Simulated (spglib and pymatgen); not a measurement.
A powder of TiNi is tetragonal.

Simulated powder pattern, Cu Kα, λ = 1.54184 Å (kinematic, ideal powder, no thermal factors, no anomalous dispersion; the 18 strongest lines at most, above 1 %, up to 2θ = 90°):

```json
[
 {"2θ (°)": "16.43", "I/Imax (%)": "3.6"},
 {"2θ (°)": "29.21", "I/Imax (%)": "2.6"},
 {"2θ (°)": "33.70", "I/Imax (%)": "2.6"},
 {"2θ (°)": "40.56", "I/Imax (%)": "3.2"},
 {"2θ (°)": "41.79", "I/Imax (%)": "54"},
 {"2θ (°)": "43.26", "I/Imax (%)": "100"},
 {"2θ (°)": "45.19", "I/Imax (%)": "4.0"},
 {"2θ (°)": "50.76", "I/Imax (%)": "4.2"},
 {"2θ (°)": "54.72", "I/Imax (%)": "2.9"},
 {"2θ (°)": "60.58", "I/Imax (%)": "14"},
 {"2θ (°)": "65.05", "I/Imax (%)": "6.4"},
 {"2θ (°)": "68.85", "I/Imax (%)": "2.4"},
 {"2θ (°)": "77.32", "I/Imax (%)": "24"},
 {"2θ (°)": "78.70", "I/Imax (%)": "2.2"},
 {"2θ (°)": "80.36", "I/Imax (%)": "12"},
 {"2θ (°)": "81.72", "I/Imax (%)": "2.6"},
 {"2θ (°)": "82.89", "I/Imax (%)": "2.4"},
 {"2θ (°)": "86.05", "I/Imax (%)": "2.2"}
]
```

Task: What lattice and cell parameters give these lines?

Result: Centring I, a = 6.1140 Å, b = 6.1140 Å, c = 11.4702 Å, α = 90.00°, β = 90.00°, γ = 90.00°. Lines: 16.43° (101), 29.21° (200), 33.70° (211), 40.56° (213), 41.79° (220), 43.26° (204), 45.19° (301), 50.76° (303), 54.72° (321), 60.58° (400), 65.05° (008), 68.85° (325), 77.32° (424), 78.70° (501)+(431), 80.36° (228), 81.72° (327), 82.89° (433)+(503), 86.05° (521). The structure behind the pattern has space group I4/mmm (No. 139); the lines alone need not fix it.

Structure: Materials Project mp-1190013, relaxed with DFT. By spglib and pymatgen, symprec 0.01 Å.
